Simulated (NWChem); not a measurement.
# CH5InS2; SMILES [SH][In]([CH3])[SH]

```xyz
9

In     0.2743     0.0096    -0.0010
C      2.4250     0.0268     0.0019
H      2.8038    -0.5951    -0.8214
H      2.7918    -0.3810     0.9548
H      2.7891     1.0561    -0.1176
S     -1.0917    -1.9816     0.0008
H     -0.0327    -2.8217    -0.0033
S     -1.0410     2.0281     0.0005
H     -2.2208     1.3692     0.0056
```
Atoms are numbered in this order, from 1.

Results from NWChem. The geometry was optimised at PBE0/def2-SVP. Not confirmed as a minimum by frequencies. def2 effective core potentials on In; no spin-orbit coupling.

For level LRC-wPBEh/def2-SVP:

highest occupied level (eV): -8.90
orbital gap (eV): 9.54

Task: Estimate the same quantities for level BHandHLYP/def2-SVP.

Result: 
| Property | Result |
|---|---|
| highest occupied level (eV) | -8.05 |
| orbital gap (eV) | 7.82 |
